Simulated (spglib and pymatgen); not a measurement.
Lu5Ir3 structure problem

Space group P6₃/mcm (No. 193); a = 8.166 Å, b = 8.166 Å, c = 6.083 Å, α = 90.00°, β = 90.00°, γ = 120.00°

```csv
atom,site,symmetry,x,y,z
Lu,4d,3.2,0.3333,0.6667,0.0000
Lu,6g,m2m,0.2583,0.2583,0.2500
Ir,6g,m2m,0.6092,0.6092,0.2500
```

### Question
Compute the powder pattern for Mo Kα radiation (λ = 0.71073 Å).

### Answer
Simulated powder pattern, Mo Kα, λ = 0.71073 Å (kinematic, ideal powder, no thermal factors, no anomalous dispersion; the 30 strongest lines at most, above 1 %, up to 2θ = 45°):

```json
[
 {"2θ (°)": "5.76", "I/Imax (%)": "13", "hkl": "(1 0 -1 0)"},
 {"2θ (°)": "13.42", "I/Imax (%)": "25", "hkl": "(0002)"},
 {"2θ (°)": "14.62", "I/Imax (%)": "11", "hkl": "(1 0 -1 2)"},
 {"2θ (°)": "15.28", "I/Imax (%)": "24", "hkl": "(2 1 -3 0)"},
 {"2θ (°)": "16.70", "I/Imax (%)": "100", "hkl": "(2 1 -3 1)"},
 {"2θ (°)": "16.76", "I/Imax (%)": "100", "hkl": "(1 1 -2 2)"},
 {"2θ (°)": "17.34", "I/Imax (%)": "64", "hkl": "(3 0 -3 0)"},
 {"2θ (°)": "17.73", "I/Imax (%)": "9.6", "hkl": "(2 0 -2 2)"},
 {"2θ (°)": "21.95", "I/Imax (%)": "24", "hkl": "(3 1 -4 1)"},
 {"2θ (°)": "24.20", "I/Imax (%)": "23", "hkl": "(2 2 -4 2)"},
 {"2θ (°)": "25.42", "I/Imax (%)": "33", "hkl": "(2 1 -3 3)"},
 {"2θ (°)": "26.21", "I/Imax (%)": "15", "hkl": "(3 2 -5 1)"},
 {"2θ (°)": "26.89", "I/Imax (%)": "12", "hkl": "(4 0 -4 2)"},
 {"2θ (°)": "27.03", "I/Imax (%)": "15", "hkl": "(0004)"},
 {"2θ (°)": "29.20", "I/Imax (%)": "11", "hkl": "(3 1 -4 3)"},
 {"2θ (°)": "29.93", "I/Imax (%)": "8.8", "hkl": "(4 1 -5 2)"},
 {"2θ (°)": "30.84", "I/Imax (%)": "10", "hkl": "(4 2 -6 0)"},
 {"2θ (°)": "31.04", "I/Imax (%)": "6.3", "hkl": "(3 3 -6 1)"},
 {"2θ (°)": "31.19", "I/Imax (%)": "6.9", "hkl": "(2 1 -3 4)"},
 {"2θ (°)": "31.60", "I/Imax (%)": "13", "hkl": "(4 2 -6 1)"},
 {"2θ (°)": "32.17", "I/Imax (%)": "17", "hkl": "(5 0 -5 2)"},
 {"2θ (°)": "32.29", "I/Imax (%)": "22", "hkl": "(3 0 -3 4)"},
 {"2θ (°)": "32.58", "I/Imax (%)": "7.6", "hkl": "(3 2 -5 3)"},
 {"2θ (°)": "33.22", "I/Imax (%)": "11", "hkl": "(5 1 -6 1)"},
 {"2θ (°)": "37.14", "I/Imax (%)": "7.8", "hkl": "(4 2 -6 3)"},
 {"2θ (°)": "37.44", "I/Imax (%)": "9.9", "hkl": "(2 1 -3 5)"},
 {"2θ (°)": "38.56", "I/Imax (%)": "6.7", "hkl": "(5 1 -6 3)"},
 {"2θ (°)": "41.46", "I/Imax (%)": "7.7", "hkl": "(4 2 -6 4)"},
 {"2θ (°)": "42.35", "I/Imax (%)": "6.6", "hkl": "(1 1 -2 6)"},
 {"2θ (°)": "43.51", "I/Imax (%)": "14", "hkl": "(5 3 -8 2)+(7 0 -7 2)"}
]
```

Coordinates from mp-1105600 of the Materials Project (computed, not measured). Analysis: spglib and pymatgen, 0.01 Å.
